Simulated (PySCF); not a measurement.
PySCF input (CCSD(T)/cc-pVDZ):

```python
from pyscf import gto, scf, mp, cc as ccmod

mol = gto.M(
    atom='''
    Al    0.00000000    0.00000000    0.00000000
    H     0.00000000    0.00000000    1.54907605
    H    -0.00000000   -0.00000000   -1.54907605
    ''',
    basis='cc-pvdz',
    charge=1,
    spin=0,
    verbose=4,
)

mf = scf.RHF(mol)
mf.conv_tol = 1e-10
mf.max_cycle = 100
mf.kernel()
mp2 = mp.MP2(mf, frozen=5).run()
cc = ccmod.CCSD(mf, frozen=5)
cc.max_cycle = 100
cc.kernel()
et = cc.ccsd_t()
print(f'E(CCSD(T)) = {cc.e_tot + et:.9f}')
```

End of the output:

```
Extra cycle  E= -242.779542801665  delta_E= -2.27e-13  |g|= 6.01e-08  |ddm|= 1.01e-06
converged SCF energy = -242.779542801665

******** <class 'pyscf.mp.mp2.RMP2'> ********
nocc = 2, nmo = 23
frozen orbitals 5
E(RMP2) = -242.829925067631  E_corr = -0.0503822659655706
E(SCS-RMP2) = -242.838889182245  E_corr = -0.0593463805803508
E_corr(same-spin) = -0.00128346759038534
E_corr(oppo-spin) = -0.0490987983751853

******** <class 'pyscf.cc.ccsd.CCSD'> ********
CC2 = 0
CCSD nocc = 2, nmo = 23
frozen orbitals 5
max_cycle = 100
direct = 0
conv_tol = 1e-07
conv_tol_normt = 1e-05
diis_space = 6
diis_start_cycle = 0
diis_start_energy_diff = 1e+09
Init t2, MP2 energy = -242.82992506759  E_corr(MP2) -0.0503822659246664
Init E_corr(CCSD) = -0.0503822659246687
cycle = 1  E_corr(CCSD) = -0.06236066528459  dE = -0.0119783994  norm(t1,t2) = 0.0363391
cycle = 2  E_corr(CCSD) = -0.0658385704788786  dE = -0.00347790519  norm(t1,t2) = 0.0145078
cycle = 3  E_corr(CCSD) = -0.0678604307059307  dE = -0.00202186023  norm(t1,t2) = 0.00698879
cycle = 4  E_corr(CCSD) = -0.0678113453008979  dE = 4.9085405e-05  norm(t1,t2) = 0.00183218
cycle = 5  E_corr(CCSD) = -0.0677869606712172  dE = 2.43846297e-05  norm(t1,t2) = 0.000363521
cycle = 6  E_corr(CCSD) = -0.0677950308216897  dE = -8.07015047e-06  norm(t1,t2) = 0.000112171
cycle = 7  E_corr(CCSD) = -0.0677948482891546  dE = 1.82532535e-07  norm(t1,t2) = 1.64183e-05
cycle = 8  E_corr(CCSD) = -0.0677949927878856  dE = -1.44498731e-07  norm(t1,t2) = 2.42211e-06
cycle = 9  E_corr(CCSD) = -0.0677950103346138  dE = -1.75467282e-08  norm(t1,t2) = 5.85871e-07
CCSD converged
E(CCSD) = -242.8473378119997  E_corr = -0.0677950103346138
CCSD(T) correction = -0.000590831535491555
E(CCSD(T)) = -242.847928644
```
